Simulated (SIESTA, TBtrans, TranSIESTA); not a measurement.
# Magnetoresistance of magnetic atomic chains

Which junctions change their conductance most when one lead's moments are turned, and does that follow the spin polarisation of the parallel state?

How it was computed: SIESTA 5.4.2 with TranSIESTA and TBtrans: numerical atomic orbitals, PseudoDojo norm-conserving files converted to PSML, energy shift 0.01 Ry unless named, half-infinite leads by self-energies, 300 K. The conductance is the thermal mean of T(E) in units of G0 = 2e²/h for one cell. Collinear spins; the opposed state uses a second electrode run with turned moments. MR = (G parallel − G antiparallel) / G antiparallel; the polarisation is (T↑ − T↓)/(T↑ + T↓) at the Fermi level of the parallel state, ↑ being the majority spin, and G is the thermal mean of (T↑ + T↓)/2. Functional and basis are listed by row.

The runs side by side:

```
row                                   junction     level       T↑       T↓  polarisation (%)  G parallel (G0)  G antiparallel (G0)   MR (%)
  1             C6 chain between two Co chains  LDA, DZP  1.29e−5     1.90              −100            0.948              3.96e−5  2400000
  2             C4 chain between two Cr chains  PBE, SZP     1.97  9.36e−5               100            0.985              8.91e−4   110000
  3           N2 in line between two Fe chains  PBE, DZP   0.0265     2.04               −97             1.03               0.0421     2350
  4           N2 in line between two Co chains  PBE, DZP   0.0241     2.01               −98             1.02               0.0525     1840
  5           CO in line between two Fe chains  PBE, DZP   0.0319     1.84               −97            0.935               0.0500     1770
  6             C2 chain between two Fe chains  LDA, DZP    0.101     2.11               −91             1.10                0.117      844
  7  Cr chain with one bond drawn out by 1.5 Å  LDA, DZP     1.02    0.630                24            0.826                0.689     19.9
  8           H2 in line between two Co chains  LDA, DZP    0.752     1.42               −31             1.08                0.926     17.1
  9  Fe chain with one bond drawn out by 1.5 Å  LDA, SZP    0.893    0.794                 6            0.843                0.823     2.50
 10  Ni chain with one bond drawn out by 1.5 Å  LDA, SZP    0.857    0.797                 4            0.827                0.811     1.91
```

**Reading.** The ratio runs from 2400000 % (C6 chain between two Co chains) to 1.91 % (Ni chain with one bond drawn out by 1.5 Å); by hand for row 1, 0.9485 / 3.958e−5 − 1 = 24000. It is positive in every row. Over all rows a larger size of the polarisation goes with a larger ratio, loosely (correlation with ln(1 + MR) 0.74); the rows mix lead metals, and the link need not hold within one metal. T↓ exceeds T↑ in 6 rows and falls short of it in 4.

Caveats: Geometries stand as built. Straight, evenly spaced chains are idealised, and their axial symmetry can shut whole channels. Moments are collinear and started parallel within each lead; no spin-orbit coupling, disorder or temperature of the moments. Without row 1 the correlation is 0.82. Levels differ between rows. Of the 420 sessions of this class, the number left out whole is 136, for an early edition of the runs, faulty files, no convergence, a gapped lead or one at a band edge, G over 15 % from T(E_F), a Fermi level near vacuum, forces over 9 eV/Å or a relaxation far from its end, over 0.1 electron out of balance, couplings past the next layer or a poor join to the electrodes, a rerun that disagreed, or no guest. 63 sessions, partly the same, have records that are kept apart from joined tables.

Measured cost of this study's runs, whether or not they are used above (k-mesh 1×1×2, transverse mesh 1×1), on shared hosts:

| program | run | level | formula | atoms | basis | hardware | runs | wall time |
| --- | --- | --- | --- | --- | --- | --- | --- | --- |
| SIESTA | SCF | LDA, spin-polarised | Co; Fe | 4 | DZP; SZP | 4 MPI ranks of Arm Neoverse V1 | 6 | 2.3 to 4 s each |
| TranSIESTA | SCF | LDA, spin-polarised | Co2C; Fe | 12 to 18 | DZP; SZP | 4 MPI ranks of Arm Neoverse V1 | 4 | 18 to 79 s each |
| TBtrans | transmission | LDA, spin-polarised | Co2C; Fe | 12 to 18 | DZP; SZP | 4 MPI ranks of Arm Neoverse V1 | 4 | 2.2 to 5.8 s each |
| SIESTA | SCF | PBE, spin-polarised | Cr | 4 | SZP | 4 MPI ranks of Arm Neoverse V1 | 3 | 5.8 s each |
| TranSIESTA | SCF | PBE, spin-polarised | Cr3C | 16 | SZP | 4 MPI ranks of Arm Neoverse V1 | 2 | 41 to 43 s each |
| TBtrans | transmission | PBE, spin-polarised | Cr3C | 16 | SZP | 4 MPI ranks of Arm Neoverse V1 | 2 | 2.2 s each |
| SIESTA | SCF | PBE, spin-polarised | Fe | 4 | DZP | 2 MPI ranks of Intel Xeon Platinum 8375C at 2.90GHz (Ice Lake) | 3 | 9.7 to 10 s each |
| TranSIESTA | SCF | PBE, spin-polarised | Fe6N | 14 | DZP | 2 MPI ranks of Intel Xeon Platinum 8375C at 2.90GHz (Ice Lake) | 2 | 77 s to 2.4 min each |
| TBtrans | transmission | PBE, spin-polarised | Fe6N | 14 | DZP | 2 MPI ranks of Intel Xeon Platinum 8375C at 2.90GHz (Ice Lake) | 2 | 6.5 to 8.3 s each |
| SIESTA | SCF | PBE, spin-polarised | Co; Fe | 4 | DZP | 2 MPI ranks of Arm Neoverse N1 | 6 | 15 to 26 s each |
| TranSIESTA | SCF | PBE, spin-polarised | Co6N; Fe12CO | 14 | DZP | 2 MPI ranks of Arm Neoverse N1 | 4 | 2.3 to 14 min each |
| TBtrans | transmission | PBE, spin-polarised | Co6N; Fe12CO | 14 | DZP | 2 MPI ranks of Arm Neoverse N1 | 4 | 15 to 17 s each |
| SIESTA | SCF | LDA, spin-polarised | Fe | 4 | DZP | 4 MPI ranks of Arm Neoverse N1 | 3 | 6.5 to 6.6 s each |
| TranSIESTA | SCF | LDA, spin-polarised | Fe6C | 14 | DZP | 4 MPI ranks of Arm Neoverse N1 | 2 | 45 to 58 s each |
| TBtrans | transmission | LDA, spin-polarised | Fe6C | 14 | DZP | 4 MPI ranks of Arm Neoverse N1 | 2 | 7.8 s each |
| SIESTA | SCF | LDA, spin-polarised | Cr | 4 | DZP | 4 MPI ranks of Intel Xeon Platinum 8259CL at 2.50GHz (Skylake/Cascade Lake) | 3 | 11 to 12 s each |
| TranSIESTA | SCF | LDA, spin-polarised | Cr | 12 | DZP | 4 MPI ranks of Intel Xeon Platinum 8259CL at 2.50GHz (Skylake/Cascade Lake) | 2 | 62 to 80 s each |
| TBtrans | transmission | LDA, spin-polarised | Cr | 12 | DZP | 4 MPI ranks of Intel Xeon Platinum 8259CL at 2.50GHz (Skylake/Cascade Lake) | 2 | 9.4 to 9.8 s each |
| SIESTA | SCF | LDA, spin-polarised | Co | 4 | DZP | 2 MPI ranks of Arm Neoverse V2 | 3 | 5.5 to 5.6 s each |
| TranSIESTA | SCF | LDA, spin-polarised | Co6H | 14 | DZP | 2 MPI ranks of Arm Neoverse V2 | 2 | 42 to 79 s each |
| TBtrans | transmission | LDA, spin-polarised | Co6H | 14 | DZP | 2 MPI ranks of Arm Neoverse V2 | 2 | 8 s each |
| SIESTA | SCF | LDA, spin-polarised | Ni | 4 | SZP | 4 MPI ranks of Arm Neoverse V2 | 3 | 2.8 to 3.1 s each |
| TranSIESTA | SCF | LDA, spin-polarised | Ni | 12 | SZP | 4 MPI ranks of Arm Neoverse V2 | 2 | 42 to 57 s each |
| TBtrans | transmission | LDA, spin-polarised | Ni | 12 | SZP | 4 MPI ranks of Arm Neoverse V2 | 2 | 2 s each |

Each time is that of one step. Some steps read the files of earlier runs, which need not all be listed here.

[Logs are printed without paths, hosts, clocks, repeated set-up lines and the standing remarks that a program may print on its own settings, such as how far it seeks lower states.]
